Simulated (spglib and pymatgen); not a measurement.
```cif
data_Cl4K12O4
_chemical_formula_sum 'K12 Cl4 O4'
_space_group_name_H-M_alt 'Pnma'
_space_group_IT_number 62
_space_group_name_Hall '-P 2ac 2n'
_cell_length_a 7.31195
_cell_length_b 10.22991
_cell_length_c 7.16195
_cell_angle_alpha 90.000
_cell_angle_beta 90.000
_cell_angle_gamma 90.000
loop_
_atom_site_label
_atom_site_type_symbol
_atom_site_symmetry_multiplicity
_atom_site_Wyckoff_symbol
_atom_site_fract_x
_atom_site_fract_y
_atom_site_fract_z
_atom_site_occupancy
K1 K 4 c 0.02336 0.25000 0.56827 1
K2 K 8 d 0.20442 0.03606 0.20378 1
Cl1 Cl 4 c 0.45451 0.25000 0.49139 1
O1 O 4 b 0.00000 0.00000 0.50000 1
```

**Question.** Compute the powder pattern for Cu Kα radiation (λ = 1.54184 Å).

**Answer.** Simulated powder pattern, Cu Kα, λ = 1.54184 Å (kinematic, ideal powder, no thermal factors, no anomalous dispersion; the 30 strongest lines at most, above 1 %, up to 2θ = 90°):

| 2θ (°) | I/Imax (%) | hkl |
|---|---|---|
| 17.33 | 7.4 | (101)+(020) |
| 27.39 | 13 | (201) |
| 27.74 | 21 | (102) |
| 28.77 | 15 | (211) |
| 29.00 | 35 | (031) |
| 29.11 | 23 | (112) |
| 30.04 | 100 | (220) |
| 30.47 | 84 | (022) |
| 31.53 | 12 | (131) |
| 32.60 | 24 | (221) |
| 32.90 | 15 | (122) |
| 35.08 | 82 | (202) |
| 35.09 | 51 | (040) |
| 38.73 | 7.4 | (013) |
| 39.04 | 7.0 | (301) |
| 40.06 | 14 | (311) |
| 43.63 | 14 | (123) |
| 46.14 | 6.4 | (051) |
| 49.89 | 7.5 | (400) |
| 50.46 | 34 | (242) |
| 51.60 | 9.5 | (401) |
| 52.63 | 6.1 | (104) |
| 52.77 | 6.9 | (332) |
| 52.85 | 14 | (251) |
| 53.11 | 9.3 | (233) |
| 54.85 | 6.3 | (421) |
| 55.84 | 10.0 | (124) |
| 59.68 | 6.2 | (134) |
| 60.97 | 6.8 | (153) |
| 79.91 | 8.4 | (325) |

Structure: Materials Project mp-572291, relaxed with DFT. (spglib and pymatgen; tolerance 0.01 Å.)
